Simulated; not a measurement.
# Co(0001) / 1 layer Ru(0001) / Co(0001): resistance against film thickness, part 2 of 3

How does the resistance across the layers grow with the film in Co(0001) / 1 layer Ru(0001) / Co(0001)?

unnamed code; plane-wave DFT, PBE, PAW files, collinear spin; ballistic transport by layer matching (Landauer), zero bias; PAW set soft_1.

So far: The structure; With 1 layer.

### 2. With 1 layer (continued)

Valence density in the ca plane at fractional y = 0.667, with atoms of Co and Ru within 0.2 Å of it. It is the smooth field of the valence electrons, not physical close to the nuclei.

Ten steps, logarithmic in the rise over the least value, from '0' (0 e/Å³) to '9' (34 e/Å³), each cell a mean:
```
00000012310000000023200011100013310000000023
00000012310000000023200011100013310000000123
02220001210012210012100123310002210012200012
25752000000147630000000256641000000157620000
38983000000269951000000367751000000279841000
38984000000269951000000367751000000379841000
25762000000147630000000256641000000157620000
02320001110013210011100134320001100023210011
```
Columns run along c (16.0 Å, from fractional 0.01 to 0.78 of the cell), rows up along a (2.5 Å). Atoms in or near the plane, at fractional coordinates: Co at (0.05, 0.33), Co at (0.24, 0.33), Ru at (0.45, 0.33), Co at (0.66, 0.33).

The lead's potential steps by 17 meV from period to period, small in itself. The program estimates the junction's conductance to 3.4 % from the k-mesh, 0 % from the leads' distance from neutral and 12 % from their steps.

By hand: 1/G − 1/G_lead = 1/0.9807 − 1/1.337 = 0.272 fΩ m² with G in 10¹⁵ S/m².

### 3. With 3 layers, k-mesh 17×17×1, film layers 3

The stack now holds 3 film layers; the k-mesh follows the cell, and the energies span -0.27 to 0.27 eV.

System of this step: Co(0001) / 3 layers Ru(0001) / Co(0001). The cell holds 12 atoms: 9 Co and 3 Ru. Its edges and angles: a = 2.505 Å, b = 2.505 Å, c = 25.893 Å, α = 90.0°, β = 90.0°, γ = 120.0°. It derives from Co and Ru. Regions: lead, 9 atoms (9 Co); films, 3 atoms (3 Ru). The structure is stacked along c, and the current runs across the ab planes.

The input, input.yaml:

```yaml
crystal:
  lattice:
    - [2.5054, 0.0, 0.0]
    - [-1.2527, 2.1697400466, 0.0]
    - [0.0, 0.0, 25.8932850448]
  atoms:
    - { symbol: Co, position: [0.3333333333, 0.6666666667, 0.0394822441], spin: 2.0 }
    - { symbol: Co, position: [0.6666666667, 0.3333333333, 0.1184467322], spin: 2.0 }
    - { symbol: Co, position: [0.3333333333, 0.6666666667, 0.1974112204], spin: 2.0 }
    - { symbol: Co, position: [0.6666666667, 0.3333333333, 0.2763757085], spin: 2.0 }
    - { symbol: Ru, position: [0.3333333333, 0.6666666667, 0.364077887] }
    - { symbol: Ru, position: [0.6666666667, 0.3333333333, 0.4605177559] }
    - { symbol: Ru, position: [0.3333333333, 0.6666666667, 0.5569576248] }
    - { symbol: Co, position: [0.6666666667, 0.3333333333, 0.6446598033], spin: 2.0 }
    - { symbol: Co, position: [0.3333333333, 0.6666666667, 0.7236242915], spin: 2.0 }
    - { symbol: Co, position: [0.6666666667, 0.3333333333, 0.8025887796], spin: 2.0 }
    - { symbol: Co, position: [0.3333333333, 0.6666666667, 0.8815532678], spin: 2.0 }
    - { symbol: Co, position: [0.6666666667, 0.3333333333, 0.9605177559], spin: 2.0 }
magnetization:
  spin_polarized: true
kpoints:
  mp_grid: { grid: [17, 17, 1] }
hamiltonian:
  xc: pbe
  pseudopotentials: { kind: paw, paw: { folder: soft_1 } }
scf:
  occupations: { method: fermi_dirac, width: 0.1 }
output:
  transmission:
    leads: [[0, 2]]
    kmesh: [34, 34]
    e_range: [-0.27, 0.27]
    de: 0.036
  write_potential: true
  write_density: true
  volumetric_format: npy
```

Command:

```sh
> dft run input.yaml --threads 8 --pin off --max-ram 15360MiB --backend cpu --events-out ev --progress --plain --runs-dir out
```

Numbers of over 12 decimals in the logs are rounded to 6 here.

Output:

```text
[...]
Crystal: 12 atoms, lattice volume = 140.758 Å³
Basis set: ecut = 420 eV, 2745 PW (Γ)
Bands: 132, of which v1, the nominal top of the filled ones, is band 101 counted from 1 (100 counted from 0)
Symmetry: 12 space group operations
[...]
k-points: 33 of 289 (time reversal used)
[...]
Starting moments: Σ|m| = 18 μB on 9 of 12 sites
[...]
points     : 114, standing for a mesh of 34 x 34
[...]
filled         : 4.0 meV under the level at which it is neutral
    channels       : 5.813149e-1 up, 1.301903e0 down
[...]
slowest decay  : 0.0485 /Å at (0.0294, 0.0000)
  junction   : crystal 0 to crystal 0, -0.70 to 21.11 Å
    transmission   : 4.090708e-1 up, 7.730224e-1 down
[...]
resistance     : 4.0412e-4 Ω µm² beyond half of each lead's own
[key lines of the parts left out:]
SCF converged after 24 iterations
Magnetization: 14.5464 μB (107.7732 up, 93.2268 down)
Free energy (F): -63769.752058 eV
Fermi energy:    19.687951 eV
```

The job ended after 2.4 min (8 threads of Intel Xeon at 2.70GHz, shared host; peak memory 1.6 GiB; 14 min of CPU time).

Numbers from this step:

```yaml
free_energy: -63769.7521 eV
energy_at_zero_smearing: -63769.5422 eV
fermi_energy: 19.69 eV
magnetization: 14.55 μB
absolute_magnetization: 16.19 μB
step_of_the_lead_s_potential: 17.9 meV
estimated_errors_of_the_lead_s_conductance: 0, 2.9, 0.2 % (band edges, k-mesh, distance from neutral)
lead_conductance_per_cell: 0.9373 G₀
conductance_of_the_junction: 8.53e14 S/m²
junction_conductance_per_cell: 0.5986 G₀
estimated_errors_of_the_junction_s_conductance: 0.5, 0.2, 3.1, 14.9, 0 % (energy step, band edges, k-mesh, leads' steps, distance from neutral)
area_resistance_that_the_stack_adds_contact_term_taken_off_spin_by_spin: 0.4041 fΩ m²
```

Per spin. The transmission, zone mean by energy, zero at the Fermi level:

```
energy (eV)   T up  T down
     -0.270  0.366   0.820
     -0.234  0.388   0.812
     -0.198  0.388   0.819
     -0.162  0.395   0.827
     -0.126  0.387   0.804
     -0.090  0.400   0.793
     -0.054  0.411   0.780
     -0.018  0.416   0.788
      0.018  0.409   0.773
      0.054  0.421   0.770
      0.090  0.438   0.760
      0.126  0.465   0.745
      0.162  0.460   0.768
      0.198  0.476   0.742
      0.234  0.469   0.759
      0.270  0.467   0.745
```

The conductance of the junction is 8.5e14 S/m², 13 % under the 9.8e14 S/m² of the last finished run. The estimate from the leads' steps, 15 %, is larger still.

### 4. With 5 layers, k-mesh 17×17×1, film layers 5

The stack now holds 5 film layers; the k-mesh follows the cell, and the energies span -0.27 to 0.27 eV.

System of this step: Co(0001) / 5 layers Ru(0001) / Co(0001). The cell holds 14 atoms: 9 Co and 5 Ru. Cell: a = 2.505 Å, b = 2.505 Å, c = 30.888 Å, α = 90.0°, β = 90.0°, γ = 120.0°. It derives from Co and Ru. Regions: lead, 9 atoms (9 Co); films, 5 atoms (5 Ru). The structure is stacked along c, and the current runs across the ab planes.

input.yaml, the sections that differ from step 3:

```yaml
crystal:
  lattice:
    - [2.5054, 0.0, 0.0]
    - [-1.2527, 2.1697400466, 0.0]
    - [0.0, 0.0, 30.8875750747]
  atoms:
    - { symbol: Co, position: [0.3333333333, 0.6666666667, 0.0330982603], spin: 2.0 }
    - { symbol: Co, position: [0.6666666667, 0.3333333333, 0.0992947809], spin: 2.0 }
    - { symbol: Co, position: [0.3333333333, 0.6666666667, 0.1654913015], spin: 2.0 }
    - { symbol: Co, position: [0.6666666667, 0.3333333333, 0.2316878221], spin: 2.0 }
    - { symbol: Ru, position: [0.3333333333, 0.6666666667, 0.3052092139] }
    - { symbol: Ru, position: [0.6666666667, 0.3333333333, 0.3860554768] }
    - { symbol: Ru, position: [0.3333333333, 0.6666666667, 0.4669017397] }
    - { symbol: Ru, position: [0.6666666667, 0.3333333333, 0.5477480026] }
    - { symbol: Ru, position: [0.3333333333, 0.6666666667, 0.6285942655] }
    - { symbol: Co, position: [0.6666666667, 0.3333333333, 0.7021156573], spin: 2.0 }
    - { symbol: Co, position: [0.3333333333, 0.6666666667, 0.7683121779], spin: 2.0 }
    - { symbol: Co, position: [0.6666666667, 0.3333333333, 0.8345086985], spin: 2.0 }
    - { symbol: Co, position: [0.3333333333, 0.6666666667, 0.9007052191], spin: 2.0 }
    - { symbol: Co, position: [0.6666666667, 0.3333333333, 0.9669017397], spin: 2.0 }
# magnetization, kpoints, hamiltonian, scf, output: as in step 3
```

Output:

```text
[...]
Crystal: 14 atoms, lattice volume = 167.907 Å³
Basis set: ecut = 420 eV, 3277 PW (Γ)
Bands: 151, of which v1, the nominal top of the filled ones, is band 117 counted from 1 (116 counted from 0)
Symmetry: 12 space group operations
[...]
k-points: 33 of 289 (time reversal used)
[...]
Starting moments: Σ|m| = 18 μB on 9 of 14 sites
[...]
points     : 114, standing for a mesh of 34 x 34
[...]
filled         : 0.3 meV over the level at which it is neutral
    channels       : 5.813149e-1 up, 1.312284e0 down
[...]
slowest decay  : 0.0002 /Å at (0.3529, 0.0882)
  junction   : crystal 0 to crystal 0, -0.70 to 26.10 Å
    transmission   : 4.321675e-1 up, 7.862017e-1 down
[...]
resistance     : 3.7622e-4 Ω µm² beyond half of each lead's own
[key lines of the parts left out:]
SCF converged after 25 iterations
Magnetization: 14.4225 μB (123.7112 up, 109.2888 down)
Free energy (F): -75525.923724 eV
Fermi energy:    20.291506 eV
```

It took 2.7 min on 8 threads; peak memory 2.1 GiB; 16 min of CPU time.

This step gave:

- free energy: -75525.9237 eV
- energy at zero smearing: -75525.6766 eV
- Fermi energy: 20.29 eV
- magnetization: 14.42 μB
- absolute magnetization: 16.24 μB
- step of the lead's potential: 18.1 meV
- estimated errors of the lead's conductance: 0, 2.9, 0 % (band edges, k-mesh, distance from neutral)
- lead conductance per cell: 0.9385 G₀
- conductance of the junction: 8.67e14 S/m²
- junction conductance per cell: 0.6081 G₀
- estimated errors of the junction's conductance: 0.6, 0.7, 3.3, 10.6, 0 % (energy step, band edges, k-mesh, leads' steps, distance from neutral)
- area resistance that the stack adds (contact term taken off, spin by spin): 0.3762 fΩ m²

Per spin. Transmission, zone mean against energy, zero at the Fermi level:

```
energy (eV)   T up  T down
     -0.270  0.343   0.862
     -0.234  0.362   0.849
     -0.198  0.365   0.805
     -0.162  0.386   0.799
     -0.126  0.408   0.782
     -0.090  0.430   0.768
     -0.054  0.401   0.781
     -0.018  0.436   0.765
      0.018  0.432   0.786
      0.054  0.461   0.777
      0.090  0.492   0.762
      0.126  0.496   0.773
      0.162  0.515   0.753
      0.198  0.534   0.709
      0.234  0.524   0.713
      0.270  0.506   0.723
```

The conductance of the junction is 8.7e14 S/m², 1.6 % over the 8.5e14 S/m² of the last finished run, within the error estimates, leads' steps apart, of 3.1 and 3.3 %. The estimate from the leads' steps, 11 %, is larger still.

### 5. With 7 layers, k-mesh 17×17×1, film layers 7

The stack now holds 7 film layers; the k-mesh follows the cell, and the energies span -0.27 to 0.27 eV.

System of this step: Co(0001) / 7 layers Ru(0001) / Co(0001). The cell holds 16 atoms: 9 Co and 7 Ru. Cell: a = 2.505 Å, b = 2.505 Å, c = 35.882 Å, α = 90.0°, β = 90.0°, γ = 120.0°. It derives from Co and Ru. Regions: lead, 9 atoms (9 Co); films, 7 atoms (7 Ru). The structure is stacked along c, and the current runs across the ab planes.

input.yaml, the sections that differ from step 4:

```yaml
crystal:
  lattice:
    - [2.5054, 0.0, 0.0]
    - [-1.2527, 2.1697400466, 0.0]
    - [0.0, 0.0, 35.8818651046]
  atoms:
    - { symbol: Co, position: [0.3333333333, 0.6666666667, 0.0284914119], spin: 2.0 }
    - { symbol: Co, position: [0.6666666667, 0.3333333333, 0.0854742358], spin: 2.0 }
    - { symbol: Co, position: [0.3333333333, 0.6666666667, 0.1424570597], spin: 2.0 }
    - { symbol: Co, position: [0.6666666667, 0.3333333333, 0.1994398836], spin: 2.0 }
    - { symbol: Ru, position: [0.3333333333, 0.6666666667, 0.2627280516] }
    - { symbol: Ru, position: [0.6666666667, 0.3333333333, 0.3323215638] }
    - { symbol: Ru, position: [0.3333333333, 0.6666666667, 0.4019150759] }
    - { symbol: Ru, position: [0.6666666667, 0.3333333333, 0.4715085881] }
    - { symbol: Ru, position: [0.3333333333, 0.6666666667, 0.5411021002] }
    - { symbol: Ru, position: [0.6666666667, 0.3333333333, 0.6106956123] }
    - { symbol: Ru, position: [0.3333333333, 0.6666666667, 0.6802891245] }
    - { symbol: Co, position: [0.6666666667, 0.3333333333, 0.7435772925], spin: 2.0 }
    - { symbol: Co, position: [0.3333333333, 0.6666666667, 0.8005601164], spin: 2.0 }
    - { symbol: Co, position: [0.6666666667, 0.3333333333, 0.8575429403], spin: 2.0 }
    - { symbol: Co, position: [0.3333333333, 0.6666666667, 0.9145257642], spin: 2.0 }
    - { symbol: Co, position: [0.6666666667, 0.3333333333, 0.9715085881], spin: 2.0 }
# magnetization, kpoints, hamiltonian, scf, output: as in step 4
```

Output:

```text
[...]
Crystal: 16 atoms, lattice volume = 195.056 Å³
Basis set: ecut = 420 eV, 3785 PW (Γ)
Bands: 170, of which v1, the nominal top of the filled ones, is band 133 counted from 1 (132 counted from 0)
Symmetry: 12 space group operations
[...]
k-points: 33 of 289 (time reversal used)
[...]
Starting moments: Σ|m| = 18 μB on 9 of 16 sites
[...]
points     : 114, standing for a mesh of 34 x 34
[...]
filled         : 1.0 meV under the level at which it is neutral
    channels       : 5.813149e-1 up, 1.322664e0 down
[...]
slowest decay  : 0.0491 /Å at (0.0294, 0.0000)
  junction   : crystal 0 to crystal 0, -0.70 to 31.10 Å
    transmission   : 4.276366e-1 up, 7.416180e-1 down
[...]
resistance     : 4.3779e-4 Ω µm² beyond half of each lead's own
[key lines of the parts left out:]
SCF converged after 24 iterations
Magnetization: 14.4898 μB (139.7449 up, 125.2551 down)
Free energy (F): -87282.086885 eV
Fermi energy:    20.721950 eV
```

Wall time 3.7 min (8 threads); peak memory 2.6 GiB.

Numbers from this step:

```
free energy                                                                : -87282.0869 eV
energy at zero smearing                                                    : -87281.7958 eV
Fermi energy                                                               : 20.72 eV
magnetization                                                              : 14.49 μB
absolute magnetization                                                     : 16.22 μB
step of the lead's potential                                               : 19.6 meV
lead conductance per cell                                                  : 0.9380 G₀
conductance of the junction                                                : 8.20e14 S/m²
junction conductance per cell                                              : 0.5751 G₀
estimated errors of the junction's conductance                             : 0.1, 0.6, 3.1, 13.4, 0.1 % (energy step, band edges, k-mesh, leads' steps, distance from neutral)
area resistance that the stack adds (contact term taken off, spin by spin) : 0.4378 fΩ m²
```

Per spin. Table of transmission, zone mean by energy, zero at the Fermi level:

```
energy (eV)   T up  T down
     -0.270  0.340   0.842
     -0.234  0.358   0.825
     -0.198  0.381   0.793
     -0.162  0.374   0.799
     -0.126  0.372   0.824
     -0.090  0.361   0.763
     -0.054  0.389   0.718
     -0.018  0.405   0.738
      0.018  0.428   0.742
      0.054  0.455   0.741
      0.090  0.476   0.732
      0.126  0.492   0.740
      0.162  0.505   0.787
      0.198  0.508   0.763
      0.234  0.511   0.733
      0.270  0.501   0.722
```

The conductance of the junction is 8.2e14 S/m², 5.4 % under the 8.7e14 S/m² of the last finished run, no more than the error estimates, leads' steps apart, of 3.3 and 3.1 % together. The estimate from the leads' steps, 13 %, is larger still.

### 6. With 9 layers, k-mesh 17×17×1, film layers 9

The stack now holds 9 film layers; the k-mesh follows the cell, and the energies span -0.27 to 0.27 eV.

System of this step: Co(0001) / 9 layers Ru(0001) / Co(0001). The cell holds 18 atoms: 9 Co and 9 Ru. Its edges and angles: a = 2.505 Å, b = 2.505 Å, c = 40.876 Å, α = 90.0°, β = 90.0°, γ = 120.0°. It derives from Co and Ru. Regions: lead, 9 atoms (9 Co); films, 9 atoms (9 Ru). The structure is stacked along c, and the current runs across the ab planes.

The input, input.yaml:

```yaml
crystal:
  lattice:
    - [2.5054, 0.0, 0.0]
    - [-1.2527, 2.1697400466, 0.0]
    - [0.0, 0.0, 40.8761551345]
  atoms:
    - { symbol: Co, position: [0.3333333333, 0.6666666667, 0.0250103024], spin: 2.0 }
    - { symbol: Co, position: [0.6666666667, 0.3333333333, 0.0750309071], spin: 2.0 }
    - { symbol: Co, position: [0.3333333333, 0.6666666667, 0.1250515119], spin: 2.0 }
    - { symbol: Co, position: [0.6666666667, 0.3333333333, 0.1750721167], spin: 2.0 }
    - { symbol: Ru, position: [0.3333333333, 0.6666666667, 0.2306276722] }
    - { symbol: Ru, position: [0.6666666667, 0.3333333333, 0.2917181786] }
    - { symbol: Ru, position: [0.3333333333, 0.6666666667, 0.3528086849] }
    - { symbol: Ru, position: [0.6666666667, 0.3333333333, 0.4138991913] }
    - { symbol: Ru, position: [0.3333333333, 0.6666666667, 0.4749896976] }
    - { symbol: Ru, position: [0.6666666667, 0.3333333333, 0.536080204] }
    - { symbol: Ru, position: [0.3333333333, 0.6666666667, 0.5971707103] }
    - { symbol: Ru, position: [0.6666666667, 0.3333333333, 0.6582612167] }
    - { symbol: Ru, position: [0.3333333333, 0.6666666667, 0.719351723] }
    - { symbol: Co, position: [0.6666666667, 0.3333333333, 0.7749072786], spin: 2.0 }
    - { symbol: Co, position: [0.3333333333, 0.6666666667, 0.8249278833], spin: 2.0 }
    - { symbol: Co, position: [0.6666666667, 0.3333333333, 0.8749484881], spin: 2.0 }
    - { symbol: Co, position: [0.3333333333, 0.6666666667, 0.9249690929], spin: 2.0 }
    - { symbol: Co, position: [0.6666666667, 0.3333333333, 0.9749896976], spin: 2.0 }
magnetization:
  spin_polarized: true
kpoints:
  mp_grid: { grid: [17, 17, 1] }
hamiltonian:
  xc: pbe
  pseudopotentials: { kind: paw, paw: { folder: soft_1 } }
scf:
  occupations: { method: fermi_dirac, width: 0.1 }
output:
  transmission:
    leads: [[0, 2]]
    kmesh: [34, 34]
    e_range: [-0.27, 0.27]
    de: 0.036
  write_potential: true
  write_density: true
  volumetric_format: npy
```

Output:

```text
[...]
Crystal: 18 atoms, lattice volume = 222.206 Å³
Basis set: ecut = 420 eV, 4331 PW (Γ)
Bands: 189, of which v1, the nominal top of the filled ones, is band 149 counted from 1 (148 counted from 0)
Symmetry: 12 space group operations
[...]
k-points: 33 of 289 (time reversal used)
[...]
Starting moments: Σ|m| = 18 μB on 9 of 18 sites
[...]
points     : 114, standing for a mesh of 34 x 34
[...]
filled         : 2.8 meV under the level at which it is neutral
    channels       : 5.813149e-1 up, 1.322664e0 down
[...]
slowest decay  : 0.0490 /Å at (0.0294, 0.0000)
  junction   : crystal 0 to crystal 0, -0.70 to 36.09 Å
    transmission   : 4.095172e-1 up, 7.435217e-1 down
[...]
resistance     : 4.4729e-4 Ω µm² beyond half of each lead's own
[key lines of the parts left out:]
SCF converged after 27 iterations
Magnetization: 14.5237 μB (155.7619 up, 141.2381 down)
Free energy (F): -99038.256228 eV
Fermi energy:    21.047504 eV
```

Run time: 4 min. Hardware: 8 threads; peak memory 3.2 GiB; 24 min of CPU time.

Numbers from this step:

* free energy: -99038.2562 eV
* energy at zero smearing: -99037.9274 eV
* Fermi energy: 21.05 eV
* magnetization: 14.52 μB
* absolute magnetization: 16.26 μB
* step of the lead's potential: 19.1 meV
* estimated errors of the lead's conductance: 0, 2.9, 0.1 % (band edges, k-mesh, distance from neutral)
* lead conductance per cell: 0.9378 G₀
* conductance of the junction: 8.13e14 S/m²
* junction conductance per cell: 0.5706 G₀
* estimated errors of the junction's conductance: 0.2, 0.3, 4.7, 13.8, 0 % (energy step, band edges, k-mesh, leads' steps, distance from neutral)
* area resistance that the stack adds (contact term taken off, spin by spin): 0.4473 fΩ m²

Per spin. Transmission, zone mean against energy, zero at the Fermi level:

```
energy (eV)   T up  T down
     -0.270  0.369   0.822
     -0.234  0.379   0.850
     -0.198  0.359   0.831
     -0.162  0.383   0.756
     -0.126  0.369   0.772
     -0.090  0.392   0.781
     -0.054  0.395   0.700
     -0.018  0.424   0.733
      0.018  0.410   0.744
      0.054  0.430   0.708
      0.090  0.427   0.668
      0.126  0.439   0.724
      0.162  0.453   0.762
      0.198  0.482   0.762
      0.234  0.492   0.746
      0.270  0.494   0.734
```

The conductance of the junction is 8.1e14 S/m², 0.78 % under the 8.2e14 S/m² of the last finished run, within the error estimates, leads' steps apart, of 3.1 and 4.7 %. The estimate from the leads' steps, 14 %, is larger still.

### 7. All levels side by side

Times are for 8 threads of Intel Xeon at 2.70GHz, shared host. The series side by side:

```
no.  film layers  area resistance that the stack adds (contact term taken off, spin by spin) (fΩ m²)  conductance of the junction (S/m²)     time  memory (GiB)
  1            1                                                                              0.2685                             9.81e14    4 min           1.7
  2            3                                                                              0.4041                             8.53e14  2.4 min           1.6
  3            5                                                                              0.3762                             8.67e14  2.7 min           2.1
  4            7                                                                              0.4378                             8.20e14  3.7 min           2.6
  5            9                                                                              0.4473                             8.13e14    4 min           3.2
```

[end of part 2 of 3]

[Logs are printed without paths, hosts, clocks, repeated set-up lines and the standing remarks that a program may print on its own settings, such as how far it seeks lower states.]

[Hosts, paths, dates, database ids (printed as entryN), source tags and the programs' standing remarks are cut or masked in the printed files.]
